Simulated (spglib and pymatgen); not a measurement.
## CaH₁₂(ClO₃)₂ structure problem

Space group P321 (No. 150); a = 7.884 Å, b = 7.884 Å, c = 4.030 Å, α = 90.00°, β = 90.00°, γ = 120.00°

| atom | site | symmetry | x | y | z |
|---|---|---|---|---|---|
| Ca | 1a | 32. | 0.0000 | 0.0000 | 0.0000 |
| H | 6g | 1 | 0.3482 | 0.2343 | 0.4806 |
| H | 6g | 1 | 0.1001 | 0.4361 | 0.0996 |
| Cl | 2d | 3.. | 0.3333 | 0.6667 | 0.3994 |
| O | 3f | .2. | 0.2147 | 0.2147 | 0.5000 |
| O | 3e | .2. | 0.0000 | 0.3115 | 0.0000 |

Q: Which reflections appear in the electron diffraction pattern down [101]?

A: one of each Friedel pair, out to 0.59 1/Å (kinematic intensities, thin crystal, no double diffraction; above 0.5 % of the strongest):

| hkl | g (1/Å) | d (Å) | I (%) |
|---|---|---|---|
| 010 | 0.146 | 6.828 | 23 |
| 1 0 -1 | 0.288 | 3.471 | 57 |
| 1 -1 -1 | 0.288 | 3.471 | 0.6 |
| 020 | 0.293 | 3.414 | 1.5 |
| 1 1 -1 | 0.355 | 2.818 | 47 |
| 1 -2 -1 | 0.355 | 2.818 | 47 |
| 030 | 0.439 | 2.276 | 100 |
| 1 2 -1 | 0.460 | 2.173 | 16 |
| 1 -3 -1 | 0.460 | 2.173 | 62 |
| 2 -1 -2 | 0.557 | 1.794 | 1.0 |
| 2 0 -2 | 0.576 | 1.735 | 9.9 |
| 2 -2 -2 | 0.576 | 1.735 | 11 |
| 1 3 -1 | 0.583 | 1.714 | 25 |
| 1 -4 -1 | 0.583 | 1.714 | 2.2 |
| 040 | 0.586 | 1.707 | 5.3 |

Coordinates from mp-23914 of the Materials Project (computed, not measured). Analysis: spglib and pymatgen, 0.01 Å.
